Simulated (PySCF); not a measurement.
Gas-phase reaction: SnH3F + 2 SnF2 + 2 F2 → 3 SnHF3

Energies from PySCF, thermal terms from the rigid-rotor harmonic-oscillator model, ideal gas at 1 bar. † marks an energy on the PBE0/def2-TZVP geometry and frequencies. MP2 and CCSD(T) freeze the core. All species are closed-shell singlets. Sn: scalar-relativistic def2 core potential, no spin-orbit coupling. SnH3F, SnHF3: computed as isolated molecules; such fragments, hydroxides, amides, oligomers or adducts are transient or little studied in the gas. MP2 isn't extrapolated to the basis-set limit; its ΔH°(298 K) is -1217.2 kJ in def2-SVP and -1206.2 kJ in def2-TZVPP. CCSD(T) isn't extrapolated to the basis-set limit; its ΔH°(298 K) is -1114.5 kJ in def2-SVP and -1153.9 kJ in def2-TZVPP. The harmonic model lacks anharmonicity and excited electronic states, which grow with temperature; levels with a mode under 35 cm⁻¹ are left out.

```csv
level,"ΔE electronic, kJ","ΔH°(298 K), kJ","ΔS°(298 K), J/K","ΔG°(2500 K), kJ"
BLYP/def2-TZVP†,-1020,-1011,-295,-346
CCSD(T)/def2-SVP†,-1123,-1114,-295,-449
CCSD(T)/def2-TZVPP†,-1163,-1154,-295,-488
HF/def2-TZVP†,-1266,-1257,-295,-592
M06-2X/def2-TZVP†,-1251,-1242,-295,-576
MP2/def2-SVP†,-1226,-1217,-295,-551
PBE0/def2-SVP†,-1069,-1061,-295,-395
LDA/def2-TZVP†,-1138,-1129,-295,-464
```
ΔH° is lowest at HF/def2-TZVP† and highest at BLYP/def2-TZVP†. No reference value is set beside these.
